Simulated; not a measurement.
# S on Au(111): change of the work function, part 2 of 3

How does S on the fcc site change the work function of Au(111) as the layer fills?

Plane-wave DFT, PBE, built-in PAW.

So far, work function, upper face (eV): step 2 (the clean slab) 5.16.

## (3) The covered slab, k-mesh 6×6×1, coverage 0.25 ML

System of this step: Au16S (S/Au(111)). The cell holds 17 atoms: 16 Au and 1 S. Its edges and angles: a = 5.770 Å, b = 5.770 Å, c = 27.133 Å, α = 90.0°, β = 90.0°, γ = 60.0°. Vacuum lies along c.

The clean slab as it ended is repeated in the plane and the adsorbate is set on one face; the cell's size fixes the coverage, and the k-mesh shrinks with it to keep the sampling density about even. Adsorbate and upper layers relax, since the dipole depends on the height.

File input.yaml:

```yaml
crystal:
  lattice:
    - [5.7699913344, 0.0, 0.0]
    - [2.8849956672, 4.9969590752, 0.0]
    - [0.0, 0.0, 27.1325818806]
  atoms:
    - { symbol: Au, position: [0.0, 0.0, 0.3317045182] }
    - { symbol: Au, position: [0.1666666667, 0.1666666667, 0.4185222456] }
    - { symbol: Au, position: [0.3333333333, 0.3333333333, 0.5083406592] }
    - { symbol: Au, position: [0.0, 0.0, 0.6004621778] }
    - { symbol: Au, position: [0.0, 0.5, 0.3317045182] }
    - { symbol: Au, position: [0.1666666667, 0.6666666667, 0.4185222456] }
    - { symbol: Au, position: [0.3333333333, 0.8333333333, 0.5083406592] }
    - { symbol: Au, position: [0.0, 0.5, 0.6004621778] }
    - { symbol: Au, position: [0.5, 0.0, 0.3317045182] }
    - { symbol: Au, position: [0.6666666667, 0.1666666667, 0.4185222456] }
    - { symbol: Au, position: [0.8333333333, 0.3333333333, 0.5083406592] }
    - { symbol: Au, position: [0.5, 0.0, 0.6004621778] }
    - { symbol: Au, position: [0.5, 0.5, 0.3317045182] }
    - { symbol: Au, position: [0.6666666667, 0.6666666667, 0.4185222456] }
    - { symbol: Au, position: [0.8333333333, 0.8333333333, 0.5083406592] }
    - { symbol: Au, position: [0.5, 0.5, 0.6004621778] }
    - { symbol: S, position: [0.1666666667, 0.1666666667, 0.6682954818] }
kpoints:
  mp_grid: { grid: [6, 6, 1] }
hamiltonian:
  xc: pbe
scf:
  occupations: { method: fermi_dirac, width: 0.1 }
  convergence: { dr2_threshold: 1.0e-08 }
efield:
  axis: 3
  dipole_correction: true
  ramp_position: 0.97
  ramp_width: 0.06
relax:
  f_tol: 0.02
  max_steps: 60
  constraints: [{ sites: [0, 1, 4, 5, 8, 9, 12, 13] }]
output:
  dos: { projected: true, e_range: [-8, 4] }
  write_potential: true
  write_density: true
  volumetric_format: npy
  elf: true
```

On the command line:

```
dft run input.yaml --threads 4 --pin off --max-ram 6144MiB --backend cpu --events-out ev --progress --plain --runs-dir out
```

Numbers of over 12 decimals in the logs are rounded to 6 here.

The program printed:

```text
[...]
Crystal: 17 atoms, lattice volume = 782.298 Å³
Basis set: ecut = 420 eV, 15391 PW (Γ), exchange–correlation on 80×80×384 points (8 copies of the dense FFT grid, shifted against one another)
Bands: 186, of which v1, the nominal top of the filled ones, is band 155 counted from 1 (154 counted from 0)
Symmetry: 6 space group operations
[...]
k-points: 7 of 36 (time reversal used)
[...]
SCF iter   1: F=—  HF=-211288.885746 eV  |F-HF|=—  |Δ(HF+E_count)|=         —  Δρ=2.50e-3  dr2=9.32e-1  ethr=1.77e-3  p=-0.107 e·Å  D=-2.47e-2 V/Å  ΔV_dip=0.67 eV  dr2_dipole=3.50e-1  V_vac-E_F(+/−)=5.26/4.60 eV  ⟨swp⟩=7.0  Hψ=5378  notcnv=0  defer=98
[...]
SCF iter  10: F=-211288.867560 eV  HF=-211288.867560 eV  |F-HF|=1.64e-8  |Δ(HF+E_count)|=   1.00e-7  Δρ=3.18e-7  dr2=1.56e-9  ethr=3.23e-12  p=-0.048 e·Å  D=-1.12e-2 V/Å  ΔV_dip=0.30 eV  dr2_dipole=5.45e-11  V_vac-E_F(+/−)=5.44/5.13 eV  ⟨swp⟩=18.6  Hψ=10482  notcnv=0
SCF 1 converged in 10 iterations: F = -211288.867560 eV  dr2 = 1.56e-9
[...]
relax step   1: F+E_penalty+E_count = -211288.86756008 eV  Δ(F+E_penalty+E_count) = +0.000e0 eV  max|allowed force component| = 7.933e-1 eV/Å  Δτ_max = 0.0000 Å  (10 SCF iters, accepted)
[...]
SCF iter   9: F=-211288.964793 eV  HF=-211288.964793 eV  |F-HF|=1.41e-8  |Δ(HF+E_count)|=   9.19e-8  Δρ=5.15e-7  dr2=5.51e-9  ethr=3.23e-12  p=-0.040 e·Å  D=-9.36e-3 V/Å  ΔV_dip=0.25 eV  dr2_dipole=9.24e-11  V_vac-E_F(+/−)=5.38/5.13 eV  ⟨swp⟩=15.4  Hψ=10326  notcnv=0
SCF 2 converged in 9 iterations: F = -211288.964793 eV  dr2 = 5.51e-9
relax step   2: F+E_penalty+E_count = -211288.96479342 eV  Δ(F+E_penalty+E_count) = -9.723e-2 eV  max|allowed force component| = 1.218e0 eV/Å  Δτ_max = 0.1930 Å  (9 SCF iters, accepted)
SCF iter   1: F=—  HF=-211289.113401 eV  |F-HF|=—  |Δ(HF+E_count)|=         —  Δρ=2.85e-3  dr2=1.22e-1  ethr=9.09e-5  p=-0.040 e·Å  D=-9.36e-3 V/Å  ΔV_dip=0.25 eV  dr2_dipole=3.82e-2  V_vac-E_F(+/−)=5.37/5.12 eV  ⟨swp⟩=5.0  Hψ=3402  notcnv=0  defer=129
[...]
SCF iter   9: F=-211289.103662 eV  HF=-211289.103662 eV  |F-HF|=1.41e-8  |Δ(HF+E_count)|=   2.31e-8  Δρ=3.66e-7  dr2=1.45e-9  ethr=3.23e-12  p=-0.022 e·Å  D=-5.04e-3 V/Å  ΔV_dip=0.14 eV  dr2_dipole=1.23e-10  V_vac-E_F(+/−)=5.27/5.13 eV  ⟨swp⟩=15.3  Hψ=9752  notcnv=0
SCF 3 converged in 9 iterations: F = -211289.103662 eV  dr2 = 1.45e-9
relax step   3: F+E_penalty+E_count = -211289.10366157 eV  Δ(F+E_penalty+E_count) = -1.389e-1 eV  max|allowed force component| = 3.023e-1 eV/Å  Δτ_max = 0.0766 Å  (9 SCF iters, accepted)
[...]
relax step   4: F+E_penalty+E_count = -211289.11058558 eV  Δ(F+E_penalty+E_count) = -6.924e-3 eV  max|allowed force component| = 2.674e-2 eV/Å  Δτ_max = 0.0621 Å  (9 SCF iters, accepted)
SCF iter   1: F=—  HF=-211289.110021 eV  |F-HF|=—  |Δ(HF+E_count)|=         —  Δρ=1.13e-4  dr2=1.15e-4  ethr=5.73e-7  p=-0.029 e·Å  D=-6.69e-3 V/Å  ΔV_dip=0.18 eV  dr2_dipole=3.79e-6  V_vac-E_F(+/−)=5.31/5.13 eV  ⟨swp⟩=2.6  Hψ=2397  notcnv=0  defer=30
[...]
SCF iter   6: F=-211289.110833 eV  HF=-211289.110833 eV  |F-HF|=1.09e-8  |Δ(HF+E_count)|=   2.49e-8  Δρ=3.78e-7  dr2=2.68e-9  ethr=3.23e-12  p=-0.029 e·Å  D=-6.68e-3 V/Å  ΔV_dip=0.18 eV  dr2_dipole=3.38e-10  V_vac-E_F(+/−)=5.32/5.13 eV  ⟨swp⟩=12.4  Hψ=9278  notcnv=0
SCF 5 converged in 6 iterations: F = -211289.110833 eV  dr2 = 2.68e-9
relax step   5: F+E_penalty+E_count = -211289.11083272 eV  Δ(F+E_penalty+E_count) = -2.471e-4 eV  max|allowed force component| = 5.384e-3 eV/Å  Δτ_max = 0.0048 Å  (6 SCF iters, accepted)
NSCF: frozen V_eff on 7 k-points
[...]
WARN: The output density's exchange-correlation potential varies sharply where the density is thin. Do not read a vacuum level from v_tot or v_xc, or from such a field of the output density. On a cell that repeats whose density bears no net charge and no dipole along the vacuum's axis use v_es (v_loc + v_h of the components); under efield.dipole_correction with no amplitude use v_es + v_field, which holds any externa [...]
SCF converged after 6 iterations
Free energy (F): -211289.110833 eV
[...]
Internal energy: -211288.896937 eV  (E = F + TS)
E sigma→0 (E₀):  -211289.003885 eV
Entropy (-TS):   -0.213896 eV (-12.582 meV/atom)
Fermi energy:    4.057571 eV
Dipole field:    D = -0.006670 V/Å  (p = -0.028835 e·Å, saw-weighted, corrected)
Work function:   Φ+ = 5.3151 eV   Φ− = 5.1341 eV
[...]
--- Forces (eV/Å), atoms counted from 1 ---
  atom   1  Au    -0.04122840    -0.02380323    -0.51340413
  atom   2  Au     0.00000000     0.00000000     0.44152323
  atom   3  Au    -0.00005383    -0.00003108    -0.00214004
  atom   4  Au     0.00135148     0.00078028    -0.00005480
  atom   5  Au    -0.00000000     0.04760646    -0.51340413
  atom   6  Au    -0.15959534     0.09214241     0.52738797
  atom   7  Au     0.00000000     0.00006216    -0.00214004
  atom   8  Au    -0.00000000    -0.00156055    -0.00005480
  atom   9  Au     0.04122840    -0.02380323    -0.51340413
  atom  10  Au     0.00000000    -0.18428483     0.52738797
  atom  11  Au     0.00005383    -0.00003108    -0.00214004
  atom  12  Au    -0.00135148     0.00078028    -0.00005480
  atom  13  Au    -0.00000000     0.00000000    -0.47904578
  atom  14  Au     0.15959534     0.09214241     0.52738797
  atom  15  Au    -0.00000000     0.00000000     0.00538384
  atom  16  Au    -0.00000000    -0.00000000    -0.00130502
  atom  17  S      0.00000000    -0.00000000    -0.00192988
  max |Σ_I F_I| component: 6.63e-6 eV/Å
--- Band table (eV; the first three rows and the last of 7) ---
  k-point 0: bands = [... 151 lower, 3.1164, 4.1225, 4.2300, 4.2300, 4.3672, 5.0476, 5.0476, 5.0771, ... 27 higher]
  k-point 1: bands = [... 151 lower, 3.1312, 3.3015, 3.7232, 4.1171, 4.1277, 4.6008, 4.6549, 5.0497, ... 27 higher]
  k-point 2: bands = [... 151 lower, 3.1442, 3.1939, 3.8425, 4.0632, 4.1740, 4.3951, 4.7174, 5.1038, ... 27 higher]
  k-point 6: bands = [... 151 lower, 2.4295, 2.6310, 2.8081, 3.5822, 3.9104, 4.5440, 5.2660, 5.4261, ... 27 higher]
--- Relaxed structure (5 steps of the walk, 5 accepted, 0 SCFs on fresh bases) ---
  F+E_penalty+E_count = -211289.11083272 eV   max|allowed force component| = 5.384e-3 eV/Å
  atoms:
    - { symbol: Au, position: [-1.795949010449182e-17, -1.7959490104491818e-17, 0.331705] }
    - { symbol: Au, position: [0.166667, 0.166667, 0.4185222456] }
    - { symbol: Au, position: [0.331802, 0.331802, 0.507394] }
    - { symbol: Au, position: [-0.00603639, -0.00603639, 0.604614] }
    - { symbol: Au, position: [2.7755575615628914e-17, 0.500000, 0.331705] }
    - { symbol: Au, position: [0.166667, 0.666667, 0.4185222456] }
    - { symbol: Au, position: [0.331802, 0.836396, 0.507394] }
    - { symbol: Au, position: [-0.00603639, 0.512073, 0.604614] }
    - { symbol: Au, position: [0.500000, -1.7959490104491818e-17, 0.331705] }
    - { symbol: Au, position: [0.666667, 0.166667, 0.4185222456] }
    - { symbol: Au, position: [0.836396, 0.331802, 0.507394] }
    - { symbol: Au, position: [0.512073, -0.00603639, 0.604614] }
    - { symbol: Au, position: [0.500000, 0.500000, 0.331705] }
    - { symbol: Au, position: [0.666667, 0.666667, 0.4185222456] }
    - { symbol: Au, position: [0.833333, 0.833333, 0.516545] }
    - { symbol: Au, position: [0.500000, 0.500000, 0.592570] }
    - { symbol: S, position: [0.166667, 0.166667, 0.665503] }
```

Run time: 1.9 min. Hardware: 4 threads of Intel Xeon 6975P-C (Granite Rapids), shared host; peak memory 3.4 GiB; 7.1 min of CPU time.

The steps of the relaxation:

```csv
step,energy less that of the first step (eV),largest force component (eV/Å)
1,0.0000,0.7933
2,-0.0972,1.2181
3,-0.2361,0.3023
4,-0.2430,0.0267
5,-0.2433,0.0054
```

Forces are held to the 6 operations that the run works with; a distortion that breaks them can't arise in this run.

The atoms that moved most (Å):

```csv
atom,dx,dy,dz,length
Au15,0.000,0.000,0.223,0.223
Au16,0.000,0.000,-0.214,0.214
Au4,-0.052,-0.030,0.113,0.128
Au8,0.000,0.060,0.113,0.128
Au12,0.052,-0.030,0.113,0.128
S17,0.000,0.000,-0.076,0.076
Au7,0.000,0.015,-0.026,0.030
Au3,-0.013,-0.008,-0.026,0.030
```

The relaxed structure:

```cif
data_structure
_symmetry_space_group_name_H-M 'P 1'
_symmetry_Int_Tables_number 1
_cell_length_a 5.7700
_cell_length_b 5.7700
_cell_length_c 27.1326
_cell_angle_alpha 90.000
_cell_angle_beta 90.000
_cell_angle_gamma 60.000
_cell_volume 782.30
loop_
_atom_site_label
_atom_site_type_symbol
_atom_site_fract_x
_atom_site_fract_y
_atom_site_fract_z
_atom_site_occupancy
Au1 Au 0.00000 0.00000 0.33170 1
Au2 Au 0.16667 0.16667 0.41852 1
Au3 Au 0.33180 0.33180 0.50739 1
Au4 Au 0.99396 0.99396 0.60461 1
Au5 Au 0.00000 0.50000 0.33170 1
Au6 Au 0.16667 0.66667 0.41852 1
Au7 Au 0.33180 0.83640 0.50739 1
Au8 Au 0.99396 0.51207 0.60461 1
Au9 Au 0.50000 0.00000 0.33170 1
Au10 Au 0.66667 0.16667 0.41852 1
Au11 Au 0.83640 0.33180 0.50739 1
Au12 Au 0.51207 0.99396 0.60461 1
Au13 Au 0.50000 0.50000 0.33170 1
Au14 Au 0.66667 0.66667 0.41852 1
Au15 Au 0.83333 0.83333 0.51655 1
Au16 Au 0.50000 0.50000 0.59257 1
S17 S 0.16667 0.16667 0.66550 1
```

Numbers from this step:

```yaml
energy_at_zero_smearing: -211289.0039 eV
work_function_upper_face: 5.315 eV
work_function_lower_face: 5.134 eV
dipole_along_the_normal: -0.02884 e·Å
step_between_the_vacuum_levels: 0.1810 eV
```

Running mean over 2.356 Å of the planar mean; the ramp of the sawtooth is left out. Table of electron's electrostatic potential energy less the Fermi level by z:

z (Å), electron's electrostatic potential energy less the Fermi level (eV) and a bar from the least value:
```
        4       5.13 ##############################
        5       5.13 ##############################
        6       5.07 #############################
        7       4.06 ###########################
        8      -3.42 ###########
        9      -8.26 #
       10      -8.63 
       11      -8.72 
       12      -8.15 #
       13      -7.79 ##
       14      -8.46 #
       15      -7.42 ###
       16      -8.32 #
       17      -7.28 ###
       18       0.24 ###################
       19       3.62 ##########################
       20       5.12 ##############################
       21       5.31 ##############################
       22       5.31 ##############################
       23       5.32 ##############################
       24       5.32 ##############################
```

The density of states has structure finer than the step of the table below, so its rows give means over 0.25 eV, whole bins alone (the curve runs from -8 to 1.98 eV). Peaks (eV: height): -4.780: 52.9, -4.720: 56.7, -4.540: 52.8, -4.300: 56.7, -4.000: 74.8, -3.610: 64.9, -3.280: 64.8.

Density of states against energy, zero at the Fermi level; means over each step:

energy (eV), density of states (states/eV a cell) and a bar:
```
    -7.75        3.1 #
    -7.50        2.8 
    -7.25        3.0 #
    -7.00       11.1 #######
    -6.75       10.9 #######
    -6.50       19.5 ##############
    -6.25       23.4 #################
    -6.00       31.1 #######################
    -5.75       22.3 ################
    -5.50       29.1 #####################
    -5.25       18.8 #############
    -5.00       31.4 #######################
    -4.75       37.4 ############################
    -4.50       39.8 #############################
    -4.25       40.5 ##############################
    -4.00       37.6 ############################
    -3.75       31.4 #######################
    -3.50       33.0 ########################
    -3.25       36.3 ###########################
    -3.00       36.8 ###########################
    -2.75       36.3 ###########################
    -2.50       32.7 ########################
    -2.25       39.6 #############################
    -2.00       35.0 ##########################
    -1.75       17.3 ############
    -1.50        8.9 #####
    -1.25        8.6 #####
    -1.00        9.9 ######
    -0.75        3.3 #
    -0.50        6.5 ###
    -0.25        4.2 #
     0.00        8.2 #####
     0.25        2.3 
     0.50        7.2 ####
     0.75        3.6 #
     1.00        5.2 ##
     1.25        5.6 ###
     1.50        5.7 ###
     1.75        4.4 ##
```

Projected DOS per atom over height of the atomic layer and energy from the Fermi level. Layers: Au4 Au4 Au4 Au4 S from below.

Ten even steps from '_' (0.06 states/eV) to '@' (3.05 states/eV), each cell a mean:
```
__________
________..
__________
________..
__..____..
________::
______..==
........::
++++++--..
@@%%##++..
%%++**%%..
##==####..
##==++##..
@@%%####..
**######::
==++##**--
--====**::
++##**==::
::++==--..
..::....__
__________
__________
```
Columns: height of the atomic layer (Å) from 9 to 18.1 (not evenly spaced); rows upwards: energy from the Fermi level (eV) from -7.96 to 1.95.

Valence density in the ca plane at fractional y = 0.167, with atoms of Au and S within 0.2 Å of it. It is the smooth field of the valence electrons, not physical close to the nuclei.

Ten steps, logarithmic in the rise over the least value, from '0' (0 e/Å³) to '9' (13 e/Å³), each cell a mean:
```
53212222212455421234543221100000000000000000
53212222212455421235542110000000000000000000
33223554322344321233432100000000000000000000
22236887522222211122221000000000000000000000
21247998631111111112211000000000000000000000
22247998631122111112211000000000000000000000
32235776422233211123321100000000000000000000
43222343222344321234442100000000000000000000
53212222112455421235542211000000000000000000
43222343222455321234433332210000000000000000
32235776422233211122333444320000000000000000
22247998632222111111224444431000000000000000
21247998632122110111224424431000000000000000
22236887522222211112233444421000000000000000
43223554322344321123333343210000000000000000
```
Columns run along c (16.0 Å, from fractional 0.34 to 0.93 of the cell), rows up along a (5.8 Å). Atoms in or near the plane, at fractional coordinates: Au at (0.42, 0.17), Au at (0.42, 0.67), S at (0.67, 0.17).

Electrostatic potential energy in the ca plane at fractional y = 0.167, with atoms of Au and S within 0.2 Å of it. With pseudopotentials it is smooth inside the atoms' cores, unlike the true potential.

Ten even steps from '0' (-39 eV) to '9' (9 eV), each cell a mean:
```
47899888998634689875468999999999999999999999
47898888998644689875468999999999999999999999
78887435898766899987679999999999999999999999
89973000589988999998899999999999999999999999
99861000389999999999999999999999999999999999
99861000389999999999999999999999999999999999
88985113689888899987789999999999999999999999
57898767898755789875578999999999999999999999
47899888998633689875468999999999999999999999
57898767898755789986678888999999999999999999
88985113689877899988887534699999999999999999
99861000389999999999985111389999999999999999
99860000389999999999985122279999999999999999
89872000589888999998886211589999999999999999
78887445898766899987778766899999999999999999
```
Columns run along c (16.0 Å, from fractional 0.34 to 0.93 of the cell; values clipped at the 3rd and 97th percentile), rows up along a (5.8 Å). Atoms in or near the plane, at fractional coordinates: Au at (0.42, 0.17), Au at (0.42, 0.67), S at (0.67, 0.17).

ELF in the ca plane at fractional y = 0.167, with atoms of Au and S within 0.2 Å of it. It is the smooth field of the valence electrons, not physical close to the nuclei.

Ten even steps from '0' (0.00) to '9' (0.90), each cell a mean:
```
43212222222344321234432467653100000000000000
43212222222344321234432222221000000000000000
32223443222333221123332210000000000000000000
22235665422222211122222100000000000000000000
22235776422222111112221100000000000000000000
22235676422222111112221100000000000000000000
22224555322222211122332110000000000000000000
33222332222344321233432211110000000000000000
43212222122444321234432344432100000000000000
33222333222344321233323678875210000000000000
22224555322223211122236889997410000000000000
22235676422222210111247635998520000000000000
22235776422222110011247403998520000000000000
22235665422222211112237768998520000000000000
32223443222233321123324799986310000000000000
```
Columns run along c (16.0 Å, from fractional 0.34 to 0.93 of the cell), rows up along a (5.8 Å). Atoms in or near the plane, at fractional coordinates: Au at (0.42, 0.17), Au at (0.42, 0.67), S at (0.67, 0.17).

The relaxation took 5 steps and lowered the energy by 0.24 eV; the largest force on the free atoms ends at 0.0054 eV/Å.

By hand: a sheet of dipoles makes a step −p/(ε₀A) in the electron's potential. With e/ε₀ = 180.95 V·Å, p = -0.02884 e·Å and A = 28.83 Å², that is −180.95 × (-0.02884) / 28.83 = +0.181 eV, and the two vacuum levels of the run differ by +0.181 eV.

The covered face has 5.32 eV, +0.15 eV against the clean one; the bare back face has moved by +0.04 eV, a measure of how thin the slab is.

(Continued in part 3 of 3.)

[Logs are printed without paths, hosts, clocks, repeated set-up lines and the standing remarks that a program may print on its own settings, such as how far it seeks lower states.]

[Hosts, paths, dates, database ids (printed as entryN), source tags and the programs' standing remarks are cut or masked in the printed files.]

[Maps of the electrostatic potential energy from the program leave out the sawtooth potential of an applied field or a dipole correction, so their vacuum need not be flat; planar profiles and work functions include it.]
